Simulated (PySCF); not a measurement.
Gas-phase reaction: SnH₃Cl + SnCl₃ → 2 SnCl₂ + 3 H

Method: PySCF energies (xtb for GFN2) plus ideal-gas RRHO corrections (1 bar). † marks an energy on the PBE0/def2-TZVP geometry and frequencies; other levels use their own. MP2 and CCSD(T) freeze the core. Open shells (unrestricted): SnCl₃ (multiplicity 2), H (multiplicity 2); the rest are closed-shell singlets. GFN2 has no spin-polarisation term. Sn: scalar-relativistic def2 core potential, no spin-orbit coupling. SnH₃Cl, SnCl₃: computed as isolated molecules; such fragments, hydroxides, amides, oligomers or adducts are transient or little studied in the gas. MP2 isn't extrapolated to the basis-set limit. CCSD(T) isn't extrapolated to the basis-set limit.

| level | ΔH°(298 K), kJ |
|---|---|
| BLYP/def2-TZVP† | [?] |
| CCSD(T)/def2-SVP† | 508 |
| GFN2-xTB | [?] |
| MP2/def2-SVP† | [?] |
| MP2/def2-TZVPP† | [?] |
| PBE/def2-SVP | 470 |
| PBE/def2-TZVP† | 468 |
| PBE0/def2-QZVP† | 494 |
| PBE0/def2-TZVP | 493 |
| r2SCAN/def2-TZVP† | 512 |
| ωB97X-V/def2-TZVP† | 524 |

Some entries are withheld; supply them.


- BLYP/def2-TZVP†, ΔH°(298 K), kJ: 454
- GFN2-xTB, ΔH°(298 K), kJ: 478
- MP2/def2-SVP†, ΔH°(298 K), kJ: 485
- MP2/def2-TZVPP†, ΔH°(298 K), kJ: 465
